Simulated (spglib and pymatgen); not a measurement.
Total pair distribution g(r) of the ideal crystal, all pairs weighted alike, broadened by a Gaussian of σ = 0.08 Å:

| r (Å) | g(r) |
|---|---|
| 1.8 | 0.00 |
| 1.9 | 0.02 |
| 2.0 | 0.28 |
| 2.1 | 0.87 |
| 2.2 | 1.70 |
| 2.3 | 3.77 |
| 2.4 | 2.87 |
| 2.5 | 0.57 |
| 2.6 | 0.03 |
| 2.7 | 0.00 |
| 2.8 | 0.00 |
| 2.9 | 0.01 |
| 3.0 | 0.20 |
| 3.1 | 1.27 |
| 3.2 | 2.15 |
| 3.3 | 1.77 |
| 3.4 | 2.60 |
| 3.5 | 2.92 |
| 3.6 | 1.23 |
| 3.7 | 0.55 |
| 3.8 | 0.81 |
| 3.9 | 1.45 |
| 4.0 | 1.07 |
| 4.1 | 0.18 |
| 4.2 | 0.01 |
| 4.3 | 0.00 |
| 4.4 | 0.11 |
| 4.5 | 0.77 |
| 4.6 | 1.35 |
| 4.7 | 0.86 |
| 4.8 | 0.80 |
| 4.9 | 1.12 |
| 5.0 | 1.16 |
| 5.1 | 0.78 |
| 5.2 | 0.74 |
| 5.3 | 1.52 |
| 5.4 | 2.42 |
| 5.5 | 2.27 |
| 5.6 | 1.30 |
| 5.7 | 0.32 |
| 5.8 | 0.16 |
| 5.9 | 0.53 |
| 6.0 | 1.15 |

Problem. Which structure gives this pair distribution?
A. CoSeS, P2₁3 (No. 198), a = b = c = 5.6682 Å, α = β = γ = 90.00°
B. CoNiS4, P2₁/c (No. 14), a = 5.5854 Å, b = 5.5669 Å, c = 5.5592 Å, α = γ = 90.00°, β = 90.36°
C. Co2(GeS)3, R-3, hexagonal axes (No. 148), a = b = 11.3013 Å, c = 13.8712 Å, α = β = 90.00°, γ = 120.00°
D. Zr2CoS4, Cm (No. 8), a = 13.2424 Å, b = 3.6604 Å, c = 6.3261 Å, α = γ = 90.00°, β = 118.06°

Solution. B, CoNiS4, P2₁/c (No. 14), a = 5.5854 Å, b = 5.5669 Å, c = 5.5592 Å, α = γ = 90.00°, β = 90.36°

Other candidates: CoSeS, DFT-relaxed, Materials Project mp-1226030; Zr2CoS4, DFT-relaxed, Materials Project mp-1215573; Co2(GeS)3, DFT-relaxed, Materials Project mp-2956.

The structure is the DFT-relaxed one (GGA, GGA+U or r2SCAN) of Materials Project entry mp-1226064. Worked out with spglib and pymatgen to 0.01 Å.
